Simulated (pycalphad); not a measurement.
**Effect of Y content in Cu-Y**

CALPHAD calculation (pycalphad, COST 507 light-alloy database (1999)), 1 atm. The data set is of 1999 and partly superseded. Amounts are mole fractions of atoms.

```
alloy            liquidus (°C)  first solid  solidus (°C)        phases at 602 °C
---------------  -------------  -----------  ------------  ----------------------
Cu-3.6Y (at.%)            1029       FCC_A1           880  FCC_A1 0.73, CU6Y 0.27
Cu-14.4Y (at.%)            929         CU4Y           907               CU6Y 1.00
Cu-43.2Y (at.%)            903          CUY           840   CUY 0.59, CU2Y_R 0.41
```

Database names, with the compositions (at.%) that they take in these runs: CU6Y: Cu 85-87 Y 13-15; CUY: Cu 50 Y 50; CU2Y_R: Cu 67 Y 33. FCC_A1 is fcc.
